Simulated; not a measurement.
H5Si2, SMILES [SiH2][SiH3], multiplicity 2.

Geometry optimised at B3LYP-D3(BJ)/def2-TZVP. The isomer is the one that the SMILES or the coordinates give; other isomers of the formula were not compared.

Two levels are set side by side: PBE/def2-TZVPD and PBE0/def2-TZVPD. Energy differences of separate SCF runs at the same geometry; the states with an electron removed or added have multiplicity 1 and 1. Differences are taken from unrounded values.

```tsv
quantity	PBE0
vertical ionisation energy (eV)	8.42
vertical electron affinity (eV)	1.05
```

Question: What does PBE give, and how far is it from PBE0? (The exact figures need the calculation; the answer reports its results.)

Answer: 
```csv
quantity,PBE,PBE minus PBE0
vertical ionisation energy (eV),8.33,-0.09
vertical electron affinity (eV),1.11,0.06
```
